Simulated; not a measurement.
Potential energy curve for OH, doublet.

Levels: UMP2 = MP2 on UHF/cc-pVDZ, frozen core; ROCCSD(T) = CCSD(T) on ROHF/cc-pVDZ, frozen core; NEVPT2 = SC NEVPT2 on CASSCF(7,5)/cc-pVDZ, frozen core run with an electronic-structure code.

Total energies in hartree (comparable only within one method and basis):

```tsv
R / Å	UMP2	ROCCSD(T)	NEVPT2
0.73	-75.43973	-75.45471	-75.43169
0.77	-75.47829	-75.49347	-75.47072
0.83	-75.51532	-75.53082	-75.50845
0.88	-75.53244	-75.54822	-75.52613
0.92	-75.53968	-75.55573	-75.53382
0.95	-75.54224	-75.55850	-75.53672
0.97	-75.54282	-75.55925	-75.53754
0.99	-75.54265	-75.55923	-75.53759
1.03	-75.54038	-75.55734	-75.53580
1.06	-75.53732	-75.55460	-75.53313
1.15	-75.52327	-75.54183	-75.52045
1.23	-75.50640	-75.52727	-75.50584
1.32	-75.48051	-75.50971	-75.48809
1.47	-75.43824	-75.48161	-75.45959
1.59	-75.41917	-75.46228	-75.44001
1.73	-75.40723	—	-75.42189
1.92	-75.39965	—	-75.40512
2.13	-75.39619	—	-75.39480
2.36	-75.39470	—	-75.38940
2.62	-75.39404	—	-75.38681
2.92	-75.39372	—	-75.38563
3.39	-75.39352	—	-75.38507
3.88	-75.39346	—	-75.38493
```

Dashes: no converged value, or the column stops at the first point that the program doubted or that broke a chosen test of continuity, which isn't proof of a fault.

The unrestricted determinant behind UMP2 is spin-contaminated at 1.32 to 3.88 Å (<S²> up to 1.8, against 0.75 for a pure doublet). The T1 diagnostic of CCSD on the restricted reference of ROCCSD(T) exceeds 0.045 at 1.73 to 1.92 Å.
